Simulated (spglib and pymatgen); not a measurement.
Total pair distribution g(r) of the ideal crystal, all pairs weighted alike, broadened by a Gaussian of σ = 0.08 Å:

(r (Å), g(r)): (1.1, 0.00); (1.2, 0.01); (1.3, 0.35); (1.4, 1.98); (1.5, 2.49); (1.6, 0.71); (1.7, 0.05); (1.8, 0.10); (1.9, 0.60); (2.0, 1.02); (2.1, 0.92); (2.2, 0.80); (2.3, 1.30); (2.4, 1.60); (2.5, 0.77); (2.6, 0.24); (2.7, 0.52); (2.8, 0.76); (2.9, 0.91); (3.0, 1.23); (3.1, 1.02); (3.2, 1.20); (3.3, 1.60); (3.4, 1.79); (3.5, 1.12); (3.6, 0.45); (3.7, 0.30); (3.8, 0.54); (3.9, 0.64); (4.0, 0.76); (4.1, 1.10); (4.2, 1.42); (4.3, 1.67); (4.4, 1.23); (4.5, 0.71); (4.6, 0.75); (4.7, 1.03); (4.8, 1.10); (4.9, 1.05); (5.0, 1.48); (5.1, 1.72); (5.2, 1.34); (5.3, 1.15); (5.4, 0.92); (5.5, 0.60); (5.6, 0.61); (5.7, 0.86); (5.8, 1.10); (5.9, 1.01); (6.0, 0.79)

Q: Which structure gives this pair distribution?
(A) ZnH2O2, P2₁2₁2₁ (No. 19), a = 4.8734 Å, b = 5.1919 Å, c = 8.1078 Å, α = β = γ = 90.00°
(B) ZnSeO3, Pbca (No. 61), a = 6.2157 Å, b = 12.0121 Å, c = 7.2144 Å, α = β = γ = 90.00°
(C) ZnSO4, Pnma (No. 62), a = 8.6020 Å, b = 6.6679 Å, c = 4.7528 Å, α = β = γ = 90.00°

A: C, ZnSO4, Pnma (No. 62), a = 8.6020 Å, b = 6.6679 Å, c = 4.7528 Å, α = β = γ = 90.00°

Other candidates: ZnH2O2, DFT-relaxed, Materials Project mp-697146; ZnSeO3, DFT-relaxed, Materials Project mp-5338.

Coordinates from mp-5126 of the Materials Project (computed, not measured). Analysis: spglib and pymatgen, 0.01 Å.
